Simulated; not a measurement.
Input and output of a self-consistent single point for ScB (I4_1md, 4 atoms in the cell) (unnamed code).

Level of theory: LDA (PW92), default PAW files made with PBE (plane waves; the unnamed code).

```
CELL_PARAMETERS angstrom
     -1.55047     1.55047     5.24913
      1.55047    -1.55047     5.24913
      1.55047     1.55047    -5.24913
ATOMIC_POSITIONS crystal
  Sc 0.75000 0.75000 0.00000
  Sc 0.50000 0.00000 0.50000
  B  0.16600 0.16600 0.00000
  B  0.91600 0.41600 0.50000
```

Reference input (self-consistent single point, DFT, LDA (PW92), plane waves, default PAW files made with PBE): kpoints.mp_grid.grid = 8 8 8; hamiltonian.xc = lda; hamiltonian.pseudopotentials = {kind: paw} (the program's default PAW files); scf.occupations.method = methfessel_paxton; scf.occupations.width = 0.05 eV. This run's input differs from it in these lines:

```diff
@@ -20,3 +20,3 @@
     method: methfessel_paxton
-    width: 0.05
+    width: 0.3
 output:
```

Output, abridged:

```
SCF iter   1: F=—  HF=-4475.321905 eV  |F-HF|=—  |Δ(HF+E_count)|=         —  Δρ=7.16e-3  dr2=3.29e-2  ethr=1.77e-3  ⟨swp⟩=3.6  Hψ=4442  notcnv=0
all-band conjugate gradients solve this SCF's bands
preconditioner: auto → Kerker (q_TF=auto, 2.473 Å⁻¹)
SCF iter   2: F=—  HF=-4475.316400 eV  |F-HF|=—  |Δ(HF+E_count)|=   5.51e-3  S|Δr|=    0.00e0  Δρ=3.98e-3  dr2=9.63e-3  ethr=1.17e-4  ⟨swp⟩=1.0  Hψ=1534  notcnv=0
SCF iter   3: F=—  HF=-4475.314358 eV  |F-HF|=—  |Δ(HF+E_count)|=   2.04e-3  S|Δr|=    0.00e0  Δρ=5.18e-4  dr2=1.30e-4  ethr=3.44e-5  ⟨swp⟩=2.0  Hψ=1349  notcnv=0
SCF iter   4: F=—  HF=-4475.314334 eV  |F-HF|=—  |Δ(HF+E_count)|=   2.38e-5  S|Δr|=    0.00e0  Δρ=1.12e-4  dr2=5.79e-6  ethr=4.64e-7  ⟨swp⟩=2.3  Hψ=1354  notcnv=0
SCF iter   5: F=—  HF=-4475.314335 eV  |F-HF|=—  |Δ(HF+E_count)|=   7.02e-7  S|Δr|=    0.00e0  Δρ=2.57e-5  dr2=2.52e-7  ethr=2.07e-8  ⟨swp⟩=2.7  Hψ=1750  notcnv=0
SCF iter   6: F=-4475.314335 eV  HF=-4475.314335 eV  |F-HF|=8.01e-10  |Δ(HF+E_count)|=   1.20e-8  S|Δr|=    0.00e0  Δρ=3.45e-6  dr2=3.43e-9  ethr=3.57e-10  ⟨swp⟩=4.5  Hψ=3711  notcnv=0
SCF 1 converged in 6 iterations: F = -4475.314335 eV  dr2 = 3.43e-9
Stability not checked (fill_not_monotonic)
Free energy (F): -4475.314335 eV
Internal energy: -4475.303890 eV  (E = F + TS)
E sigma→0 (E₀):  -4475.311724 eV
Entropy (-TS):   -0.010445 eV (-2.611 meV/atom)
Fermi energy:    11.540138 eV
--- Forces (eV/Å), atoms counted from 1 ---
  atom   1  Sc    -0.00000000    -0.00000000    -0.72259403
  atom   2  Sc     0.00000000    -0.00000000    -0.72259403
  atom   3  B      0.00000000    -0.00000000     0.72258928
  atom   4  B      0.00000000     0.00000000     0.72258928
--- Stress (GPa, compression-positive) ---
       20.573954       0.000000       0.000000
        0.000000      20.573954       0.000000
        0.000000      -0.000000      17.323373
  P = ⅓ Tr σ = 19.4904 GPa (194.904 kbar)
  The stress holds the Pulay correction. Without it, at fixed plane waves, as pw.x and ABINIT print it: P = 19.4060 GPa
```

The run converged in 6 iterations. Against the reference run the free energy goes down by 1.1 meV/atom, the pressure stays near 19.49 GPa while the zz stress (positive for compression) goes from 15.70 to 17.32 GPa and the largest force goes from 0.755 to 0.723 eV/Å.

The starting cell was generated: these elements placed on a structure prototype, without a prior relaxation; it need not be a known phase or ordering of this composition. With a pressure of about 19 GPa the cell is away from its equilibrium volume at this level. The unnamed code's pressure includes its estimate of the finite-basis (Pulay) stress.

Keys are those of the unnamed code.
